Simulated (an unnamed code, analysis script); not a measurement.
Computed results, one entry a study.

```
NaFeAs: which texture of moments is lowest
1.0
    -3.87677   -3.87677    0.00000
     3.87677   -3.87677    0.00000
     0.00000    0.00000    7.32217
Na Fe As
4 4 4
Direct
  0.25000 0.25000 0.35718
  0.75000 0.75000 0.35718
  0.25000 0.75000 0.64282
  0.75000 0.25000 0.64282
  0.50000 0.50000 0.00000
  0.00000 0.00000 0.00000
  0.00000 0.50000 0.00000
  0.50000 0.00000 0.00000
  0.25000 0.75000 0.21372
  0.75000 0.25000 0.21372
  0.25000 0.25000 0.78628
  0.75000 0.75000 0.78628
# method: PBE, PAW set soft_1; spinors, patterns of moment directions started one by one (and 2 further levels or steps)
# program: the unnamed code and analysis script 1
# settings of one run: cutoff 420 eV, 7×7×6 k-mesh, Fermi-Dirac occupations, smearing width 0.05 eV, patterns started 6
# notes: Without spin–orbit coupling only the angles between moments count. Only the listed patterns were tried. In doubt: the program’s search for lower states was switched off, so a lower magnetic state than those reached may exist.
# lowest state found: antiferromagnetic
# mean cosine between nearest magnetic neighbours there: 0.0
# net moment of the lowest state: 0 μB a cell
# mean moment in the lowest state: 2.35 μB
```

Measured cost of this study's runs, whether or not they are used above (unnamed code, NaFeAs, 12 atoms, cutoff 420 eV), on shared hosts:

| run | level | k-mesh | hardware | runs | wall time |
| --- | --- | --- | --- | --- | --- |
| SCF | PBE, spin-polarised | 4×4×4 | 2 threads of Arm Neoverse V1 | 1 | 43 s |
| SCF, from a saved state | PBE, spin-polarised | 7×7×6 | 4 threads of Arm Neoverse V1 | 1 | 36 s |
| SCF | PBE, noncollinear | 7×7×6 | 2 threads of Arm Neoverse V1 | 6 | 6.4 to 38 min each |

Each time is that of one step. Some steps read the files of earlier runs, which need not all be listed here.

[Logs and program files are shortened in this print: banners, set-up blocks, solver, clock and traceback lines can be left out without a mark of their own.]

[Logs are printed without paths, hosts, clocks, repeated set-up lines and the standing remarks that a program may print on its own settings, such as how far it seeks lower states.]

[Hosts, paths, dates, database ids (printed as entryN), source tags and the programs' standing remarks are cut or masked in the printed files.]
